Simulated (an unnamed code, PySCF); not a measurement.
Gas-phase reaction in SMILES: FC(F)F + 3 [H][H] (H2) -> C (CH4) + 3 F (HF)
Structures are relaxed separately at B3LYP-D3(BJ)/def2-TZVP in the unnamed code.

Quantity: energy of full hydrogenation (enthalpy at 298 K, with B3LYP-D3(BJ) rigid-rotor harmonic-oscillator terms from PySCF), in kcal/mol. Valence correlation only, unless marked. No spin-orbit coupling. Non-relativistic. Basis-set limits of correlation are two-point, X^-3; Hartree-Fock from the larger set.

From measured enthalpies of formation at 298 K: -47.0 kcal/mol (FC(F)F -166.3, ATcT 1.112; [H][H] (H2) 0.0, ATcT 1.112; C (CH4) -17.8, ATcT 1.112; F (HF) -65.2, ATcT 1.112). It holds spin-orbit effects, which the calculations lack, and core correlation, which the frozen-core levels lack.

| level | program | energy of full hydrogenation (kcal/mol) | error against measurement |
|---|---|---|---|
| HF/STO-3G | unnamed code | 12.9 | 59.9 |
| BP86-D3(BJ)/def2-TZVPD | PySCF + dftd3 | -40.0 | 7.0 |
| B3LYP-D4/def2-TZVPD | unnamed code + dftd4 | -41.3 | 5.7 |
| B3LYP/def2-TZVPD | unnamed code | -42.2 | 4.8 |
| r2SCANh-D4/def2-TZVPD | unnamed code + dftd4 | -38.5 | 8.5 |
| M06-2X/def2-TZVPD | PySCF | -38.5 | 8.5 |
| MN15-D3(BJ)/def2-TZVPD | PySCF + dftd3 | -36.1 | 10.9 |
| HSE06-D3(BJ)/def2-TZVPD | unnamed code + dftd3 | -43.6 | 3.4 |
| HSE06-D4/def2-TZVPD | unnamed code + dftd4 | -43.3 | 3.7 |
| HSE06/def2-TZVPD | unnamed code | -43.7 | 3.3 |
| LC-wPBE-D3(BJ)/def2-TZVPD | unnamed code + dftd3 | -43.8 | 3.2 |
| B2GP-PLYP-D3(BJ)/def2-TZVPD | unnamed code + dftd3 | -43.3 | 3.7 |
| B2PLYP/def2-TZVPD | unnamed code | -43.0 | 4.0 |
| MP2/STO-3G | unnamed code | 29.3 | 76.3 |
| RI-MP2/aug-cc-pVQZ | unnamed code | -50.1 | -3.1 |
| SCS-MP2/6-31G | unnamed code | -36.6 | 10.4 |
| CCSD/aug-cc-pVDZ | unnamed code | -53.6 | -6.6 |
| CCSD(T)/6-31G | unnamed code | -32.6 | 14.4 |
| CCSD(T)/cc-pVDZ | unnamed code | -36.5 | 10.5 |
| CCSD(T)/cc-pVTZ | unnamed code | -42.3 | 4.7 |
| CCSD(T)/CBS(cc-pVTZ,cc-pVQZ) | unnamed code | -46.4 | 0.6 |

Nearest to the measured value here: CCSD(T)/CBS(cc-pVTZ,cc-pVQZ); farthest: MP2/STO-3G.
